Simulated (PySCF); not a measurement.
Gas-phase reaction: 3 trisilylamine ⇌ 3 H3SiNH2 + 2 c-Si3H6

Method: PySCF energies plus ideal-gas RRHO corrections (1 bar). † marks an energy on the PBE0/def2-TZVP geometry and frequencies; other levels use their own. MP2 freezes the core. 6-31G* has spherical d functions here. All species are closed-shell singlets. B3LYP is the form with VWN-RPA correlation. H3SiNH2, c-Si3H6: computed as isolated molecules; such fragments, hydroxides, amides, oligomers or adducts are transient or little studied in the gas. MP2 isn't extrapolated to the basis-set limit.

```
level               ΔH°(298 K), kJ
------------------  --------------
B3LYP/6-31G*                   555
BLYP/def2-TZVP†         (withheld)
HF/6-31G*               (withheld)
HF/def2-TZVP†           (withheld)
M06-2X/def2-TZVP†              669
MP2/def2-TZVPP†         (withheld)
PBE/def2-SVP                   458
PBE0/def2-TZVP                 523
r2SCAN/def2-TZVP†              570
LDA/def2-TZVP†                 529
ωB97M-V/def2-TZVP†             644
```

Q: Fill in the missing entries.

A: 
- BLYP/def2-TZVP†, ΔH°(298 K), kJ: 532
- HF/6-31G*, ΔH°(298 K), kJ: 679
- HF/def2-TZVP†, ΔH°(298 K), kJ: 706
- MP2/def2-TZVPP†, ΔH°(298 K), kJ: 665
